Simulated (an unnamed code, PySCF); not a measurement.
C₂H₄F₂Si, SMILES F/C=C\[SiH2]F.

Coordinates come from a TPSSh-D3(BJ)/def2-SVP optimisation. The structure was generated by enumeration; whether it is a known compound was not checked. The values are those of a single conformer.

Vertical ionisation energy (IE) and electron affinity (EA) in eV. Rows of orbital energies are one-electron estimates. Where ΔSCF, EOM or ADC give a negative EA the extra electron is unbound and the value depends on the basis.

```tsv
level	IE	EA
−ε(HOMO), −ε(LUMO), ωB97X/def2-TZVP (PySCF)	10.40	-1.47
−ε(HOMO), −ε(LUMO), PBE/def2-TZVP (PySCF)	6.80	1.71
ΔSCF, CAM-B3LYP/def2-TZVPD (unnamed code), final states of multiplicity 2 and 2	10.41	-1.09
ΔSCF, PBE/def2-TZVPD (unnamed code), final states of multiplicity 2 and 2	10.03	-0.92
```

What vertical singlet–triplet gap does ΔSCF give with CAM-B3LYP/def2-TZVPD (unnamed code) and with PBE/def2-TZVPD (unnamed code)? (Estimate from the structure and the level; the computed values follow.)

4.12 and 4.17 eV (triplet above singlet where positive).
